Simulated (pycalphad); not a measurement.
An equivalent pycalphad script:

```python
from pycalphad import Database, equilibrium, calculate, variables as v
import numpy as np
db = Database('COST507.tdb')
comps = ['MG', 'CU', 'AL', 'VA']
phases = ['ALCU_DELTA', 'ALCU_EPSILON', 'ALCU_ETA', 'ALCU_PRIME', 'ALCU_THETA', 'ALCU_ZETA', 'ALMG_BETA', 'ALMG_EPS', 'ALMG_GAMMA', 'BCC_A2', 'CUMG2', 'FCC_A1', 'GAMMA_D83', 'GAMMA_H', 'HCP_A3', 'LAVES_C15', 'LAVES_C36', 'LIQUID', 'QPHASE', 'SPHASE', 'TAU', 'VPHASE']
eq = equilibrium(db, comps, phases, {v.X('CU'): 0.0112, v.X('AL'): 0.0158, v.T: np.arange(1050, 349, -20), v.P: 101325, v.N: 1}, output=['HM', 'SM'])
```

CALPHAD calculation (pycalphad, COST 507 light-alloy database (1999)), 1 atm. These are 1990s assessments: newer ones move some temperatures and phases. Amounts are mole fractions of atoms. Kinetics are ignored, which matters at the lower temperatures.

Results at three of the temperatures:

```
T = 890.00 K, P = 101325 Pa, N = 1 mol of atoms
G = -40266 J/mol, H = 20299 J/mol, S = 68.05 J/(mol K)  (SER reference)
chemical potentials (J/mol): Mg -39321, Cu -87831, Al -64735
phase             fraction      x(Mg)      x(Cu)      x(Al)
HCP_A3              0.5279     0.9933   8.74e-05     0.0066
LIQUID              0.4721     0.9503     0.0236     0.0261
```

```
T = 650.00 K, P = 101325 Pa, N = 1 mol of atoms
G = -25968 J/mol, H = 9031 J/mol, S = 53.85 J/(mol K)  (SER reference)
chemical potentials (J/mol): Mg -25315, Cu -62133, Al -40575
phase             fraction      x(Mg)      x(Cu)      x(Al)
HCP_A3              0.9708     0.9922   2.19e-05     0.0078
LAVES_C15           0.0292     0.3341     0.3827     0.2832
```

```
T = 370.00 K, P = 101325 Pa, N = 1 mol of atoms
G = -12936 J/mol, H = 1181 J/mol, S = 38.15 J/(mol K)  (SER reference)
chemical potentials (J/mol): Mg -12293, Cu -53627, Al -23693
phase             fraction      x(Mg)      x(Cu)      x(Al)
HCP_A3              0.9601     0.9992   1.18e-09   0.000834
LAVES_C36           0.0304     0.3333     0.3100     0.3567
QPHASE              0.0095     0.3750     0.1875     0.4375
```

Changes of the phase set, refined by bisection:

```json
[
 {"T (K)": "905.1", "phases above": "LIQUID", "phases below": "HCP_A3 + LIQUID"},
 {"T (K)": "801.2", "phases above": "HCP_A3 + LIQUID", "phases below": "HCP_A3 + LAVES_C15 + LIQUID"},
 {"T (K)": "801.0", "phases above": "HCP_A3 + LAVES_C15 + LIQUID", "phases below": "HCP_A3 + LAVES_C15"},
 {"T (K)": "648.7", "phases above": "HCP_A3 + LAVES_C15", "phases below": "HCP_A3 + LAVES_C15 + LAVES_C36"},
 {"T (K)": "626.6", "phases above": "HCP_A3 + LAVES_C15 + LAVES_C36", "phases below": "HCP_A3 + LAVES_C36"},
 {"T (K)": "432.9", "phases above": "HCP_A3 + LAVES_C36", "phases below": "HCP_A3 + LAVES_C36 + QPHASE"}
]
```

Database names, with the compositions (at.%) that they take in these runs: LAVES_C15: Cu 38-40 Mg 33 Al 26-28; LAVES_C36: Al 32-36 Cu 31-35 Mg 33; QPHASE: Al 44 Mg 38 Cu 19. HCP_A3 is hcp.
